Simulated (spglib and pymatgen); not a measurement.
## Ni2Te3O8 in C2/c

Space group C2/c (No. 15); a = 12.389 Å, b = 5.184 Å, c = 11.434 Å, α = γ = 90.00°, β = 98.53°

```json
[
 {"atom": "Ni", "site": "8f", "symmetry": "1", "x": "0.2645", "y": "0.3205", "z": "0.1440"},
 {"atom": "Te", "site": "4e", "symmetry": "2", "x": "0.0000", "y": "0.1840", "z": "0.2500"},
 {"atom": "Te", "site": "8f", "symmetry": "1", "x": "0.1342", "y": "0.1855", "z": "0.5565"},
 {"atom": "O", "site": "8f", "symmetry": "1", "x": "0.2660", "y": "0.0091", "z": "0.5261"},
 {"atom": "O", "site": "8f", "symmetry": "1", "x": "0.2990", "y": "0.1547", "z": "0.3026"},
 {"atom": "O", "site": "8f", "symmetry": "1", "x": "0.1127", "y": "0.1489", "z": "0.1313"},
 {"atom": "O", "site": "8f", "symmetry": "1", "x": "0.0823", "y": "0.0479", "z": "0.8543"}
]
```

Problem. What layers does a cut along (100) meet, and what is the surface unit cell?

Solution. Surface mesh 5.184 Å × 11.434 Å, angle 90.0°, area 59.27 Å². The stacking repeats (up to a lateral shift) every 6.126 Å. Layers (atoms within 0.1 Å grouped), per mesh:

| layer | height (Å) | atoms | formal charge | gap to next (Å) |
|---|---|---|---|---|
| 1 | 0.00 | O2 | -4 | 0.37 |
| 2 | 0.37 | O2 | -4 | 0.26 |
| 3 | 0.64 | Te2 | +8 | 0.82 |
| 4 | 1.45 | O2 | -4 | 0.41 |
| 5 | 1.87 | O2 Ni2 | 0 | 0.37 |
| 6 | 2.24 | Ni2 O2 | 0 | 0.41 |
| 7 | 2.65 | O2 | -4 | 0.82 |
| 8 | 3.47 | Te2 | +8 | 0.26 |
| 9 | 3.74 | O2 | -4 | 0.37 |
| 10 | 4.11 | O2 | -4 | 1.01 |
| 11 | 5.12 | Te2 | +8 | 1.01 |

With formal charges Ni +2, Te +4, O -2: the layers are charged, but a repeat unit that starts at layer 2 has no dipole, Tasker type II (non-polar for that cut).

Structure: Materials Project mp-17360, relaxed with DFT. Worked out with spglib and pymatgen to 0.01 Å.
